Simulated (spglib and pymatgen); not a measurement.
Space group P2₁2₁2₁ (No. 19); a = 6.882 Å, b = 7.270 Å, c = 18.572 Å, α = β = γ = 90.00°

```
atom  site  symmetry       x       y       z
----  ----  --------  ------  ------  ------
Cs      4a         1  0.1132  0.5777  0.0174
Cs      4a         1  0.4246  0.2567  0.1634
S       4a         1  0.0895  0.0755  0.0273
S       4a         1  0.0342  0.2364  0.6540
S       4a         1  0.0692  0.6202  0.3817
S       4a         1  0.0666  0.3961  0.3122
S       4a         1  0.2488  0.1899  0.3510
```

Problem. Decompose the zone-centre vibrations into irreducible representations and say which are IR or Raman active.

Solution. Point group 222, 28 atoms in the primitive cell, 84 modes. Γ = 21A + 21B1 + 21B2 + 21B3. Acoustic: B1 + B2 + B3. IR active: 20B1 + 20B2 + 20B3. Raman active: 21A + 20B1 + 20B2 + 20B3. Silent: none. (Labels as in phonopy's character tables, standard setting.)

Problem. Which tensor components does the point group allow?

Solution. 
- Point group: 222
- Centre of inversion: no
- Chiral (Sohncke) group: yes
- Spontaneous polarisation: forbidden
- Dielectric tensor: 3 independent; non-zero ε11, ε22, ε33
- Piezoelectric tensor: 3 independent; non-zero d14, d25, d36
- Elastic tensor: 9 independent; non-zero C11, C12, C13, C22, C23, C33, C44, C55, C66

(Cartesian frame: a along x, b in the xy plane; Voigt indices.)

Structure: Materials Project mp-1193140, relaxed with DFT. Worked out with spglib and pymatgen to 0.01 Å.
